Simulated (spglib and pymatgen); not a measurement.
**Cs$_{3}$InCl$_{6}$ in Fm-3m**

Space group Fm-3m (No. 225); a = 11.6310 Å, b = 11.6310 Å, c = 11.6310 Å, α = 90.00°, β = 90.00°, γ = 90.00°

| atom | site | symmetry | x | y | z |
|---|---|---|---|---|---|
| Cs | 8c | -43m | 0.2500 | 0.2500 | 0.2500 |
| Cs | 4b | m-3m | 0.5000 | 0.5000 | 0.5000 |
| In | 4a | m-3m | 0.0000 | 0.0000 | 0.0000 |
| Cl | 24e | 4m.m | 0.0000 | 0.0000 | 0.2192 |

**Question.** Expand the sites to the full conventional cell.

**Answer.** 40 atoms, in fractional coordinates:

```csv
atom,x,y,z
Cs,0.2500,0.2500,0.2500
Cs,0.2500,0.2500,0.7500
Cs,0.2500,0.7500,0.2500
Cs,0.2500,0.7500,0.7500
Cs,0.7500,0.2500,0.2500
Cs,0.7500,0.2500,0.7500
Cs,0.7500,0.7500,0.2500
Cs,0.7500,0.7500,0.7500
Cs,0.0000,0.0000,0.5000
Cs,0.0000,0.5000,0.0000
Cs,0.5000,0.0000,0.0000
Cs,0.5000,0.5000,0.5000
In,0.0000,0.0000,0.0000
In,0.0000,0.5000,0.5000
In,0.5000,0.0000,0.5000
In,0.5000,0.5000,0.0000
Cl,0.0000,0.0000,0.2192
Cl,0.0000,0.0000,0.7808
Cl,0.0000,0.2192,0.0000
Cl,0.0000,0.2808,0.5000
Cl,0.0000,0.5000,0.2808
Cl,0.0000,0.5000,0.7192
Cl,0.0000,0.7192,0.5000
Cl,0.0000,0.7808,0.0000
Cl,0.2192,0.0000,0.0000
Cl,0.2192,0.5000,0.5000
Cl,0.2808,0.0000,0.5000
Cl,0.2808,0.5000,0.0000
Cl,0.5000,0.0000,0.2808
Cl,0.5000,0.0000,0.7192
Cl,0.5000,0.2192,0.5000
Cl,0.5000,0.2808,0.0000
Cl,0.5000,0.5000,0.2192
Cl,0.5000,0.5000,0.7808
Cl,0.5000,0.7192,0.0000
Cl,0.5000,0.7808,0.5000
Cl,0.7192,0.0000,0.5000
Cl,0.7192,0.5000,0.0000
Cl,0.7808,0.0000,0.0000
Cl,0.7808,0.5000,0.5000
```

Structure: Materials Project mp-1112991, relaxed with DFT. (spglib and pymatgen; tolerance 0.01 Å.)
